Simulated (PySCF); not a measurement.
Gas-phase reaction: 2 WF4NH + 3 F2 → 2 WF6 + 2 HF + N2

Energies from PySCF, thermal terms from the rigid-rotor harmonic-oscillator model, ideal gas at 1 bar. † marks an energy on the PBE0/def2-TZVP geometry and frequencies. MP2 freezes the core. All species are closed-shell singlets. W: scalar-relativistic def2 core potential, no spin-orbit coupling. WF4NH: computed as isolated molecules; such fragments, hydroxides, amides, oligomers or adducts are transient or little studied in the gas. MP2 isn't extrapolated to the basis-set limit; its ΔH°(298 K) is -1751.8 kJ in def2-SVP and -1775.7 kJ in def2-TZVPP. The harmonic model lacks anharmonicity and excited electronic states, which grow with temperature; levels with a mode under 35 cm⁻¹ are left out. Soft modes under 120 cm⁻¹ make the harmonic entropy rough for WF4NH.

ΔH° and ΔS° at 298 K: MP2/def2-SVP† -1752 kJ, -56 J/K; MP2/def2-TZVPP† -1776 kJ, -56 J/K; r2SCAN/def2-TZVP† -1763 kJ, -56 J/K.

With the heat capacities included, give log10 K (1 bar) at 600, 800, 1000, 1200, 1600 K from MP2/def2-SVP†, MP2/def2-TZVPP†, r2SCAN/def2-TZVP†.


| T (K) | MP2/def2-SVP† | MP2/def2-TZVPP† | r2SCAN/def2-TZVP† |
|---|---|---|---|
| 600 | 149.7 | 151.8 | 150.7 |
| 800 | 111.7 | 113.2 | 112.4 |
| 1000 | 88.8 | 90.1 | 89.4 |
| 1200 | 73.6 | 74.6 | 74.1 |
| 1600 | 54.6 | 55.4 | 54.9 |
